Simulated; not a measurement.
Unnamed-code run on MoS₂ (P3m1, 6 atoms in the cell): self-consistent single point.

Computed with PBE, PAW files (plane waves; the unnamed code).

```
CELL_PARAMETERS angstrom
      1.57210    -2.72296     0.00000
      1.57210     2.72296     0.00000
      0.00000     0.00000    12.23850
ATOMIC_POSITIONS crystal
  Mo 0.33333 0.66667 0.25409
  Mo 0.66667 0.33333 0.75000
  S  0.33333 0.66667 0.87900
  S  0.66667 0.33333 0.37900
  S  0.66667 0.33333 0.12100
  S  0.33333 0.66667 0.62100
```

Reference input (self-consistent single point, DFT, PBE, plane waves, PAW files): basis.ecutwfc = 420 eV; kpoints.mp_grid.grid = 9 9 2; hamiltonian.xc = pbe; hamiltonian.pseudopotentials = {kind: paw} (the program's default PAW files); scf.occupations.method = fermi_dirac; scf.occupations.width = 0.01 eV. This run's input differs from it in these lines:

Input for the unnamed code:
```diff
@@ -15,3 +15,3 @@
 kpoints:
-  mp_grid: { grid: [9, 9, 2] }
+  mp_grid: { grid: [21, 21, 5] }
 hamiltonian:
```

The program printed (abridged):

```
SCF iter   1: F=—  HF=-13527.050337 eV  |F-HF|=—  |Δ(HF+E_count)|=         —  Δρ=6.07e-2  dr2=4.93e0  ethr=3.10e-3  ⟨swp⟩=9.1  Hψ=37726  notcnv=0
all-band conjugate gradients solve this SCF's bands
preconditioner: auto → Resta (q_TF=auto, 2.428 Å⁻¹)
SCF iter   2: F=—  HF=-13525.893489 eV  |F-HF|=—  |Δ(HF+E_count)|=    1.16e0  Δρ=3.15e-2  dr2=1.32e0  ethr=3.10e-3  ⟨swp⟩=2.3  Hψ=12807  notcnv=0  defer=327
   [... lines left out ...]
SCF iter   5: F=—  HF=-13525.521853 eV  |F-HF|=—  |Δ(HF+E_count)|=   1.43e-3  Δρ=6.42e-4  dr2=5.74e-4  ethr=7.44e-6  ⟨swp⟩=2.7  Hψ=13778  notcnv=0  defer=325
SCF iter   6: F=—  HF=-13525.521976 eV  |F-HF|=—  |Δ(HF+E_count)|=   1.23e-4  Δρ=9.77e-5  dr2=1.37e-5  ethr=1.10e-6  ⟨swp⟩=2.8  Hψ=14173  notcnv=0  defer=325
SCF iter   7: F=—  HF=-13525.522010 eV  |F-HF|=—  |Δ(HF+E_count)|=   3.41e-5  Δρ=2.73e-5  dr2=8.46e-7  ethr=2.63e-8  ⟨swp⟩=2.0  Hψ=10682  notcnv=0  defer=325
SCF iter   8: F=-13525.522012 eV  HF=-13525.522012 eV  |F-HF|=2.83e-8  |Δ(HF+E_count)|=   2.59e-6  Δρ=5.60e-6  dr2=4.06e-8  ethr=1.92e-10  ⟨swp⟩=13.4  Hψ=39232  notcnv=0
SCF 1 converged in 8 iterations: F = -13525.522012 eV  dr2 = 4.06e-8
Free energy (F): -13525.522012 eV
Internal energy: -13525.522012 eV  (E = F + TS)
E sigma→0 (E₀):  -13525.522012 eV
Fermi energy:    11.641505 eV
--- Forces (eV/Å), atoms counted from 1 ---
  atom   1  Mo    -0.00000000    -0.00000000    -1.49539722
  atom   2  Mo     0.00000000     0.00000000     0.01155982
  atom   3  S     -0.00000000     0.00000000    -0.18795890
  atom   4  S      0.00000000     0.00000000     0.59599797
  atom   5  S      0.00000000     0.00000000     0.88482046
  atom   6  S      0.00000000     0.00000000     0.19097247
--- Stress (GPa, compression-positive) ---
        3.976235      -0.000000       0.000000
        0.000000       3.976235       0.000000
        0.000000       0.000000       1.891421
  P = ⅓ Tr σ = 3.2813 GPa (32.813 kbar)
  The stress holds the Pulay correction. Without it, at fixed plane waves, as pw.x and ABINIT print it: P = 3.2508 GPa
```

The run converged in 8 iterations. Against the reference run the free energy stays essentially unchanged (within 1 meV/atom), the pressure stays at 3.28 GPa, the largest force moves little (1.496 to 1.495 eV/Å) and the gap on the mesh goes from 0.896 to 0.818 eV.

The starting cell has typed, rounded lattice constants, without a prior relaxation at this level. Its lattice was rescaled by up to half a per cent. One atom was moved a little off its site on purpose. With a pressure of about 3 GPa the cell is away from its equilibrium volume at this level. Forces in this geometry exceed 1 eV/Å. The unnamed code's pressure includes its estimate of the finite-basis (Pulay) stress.

Cost on one core of a shared machine: roughly 40 s.
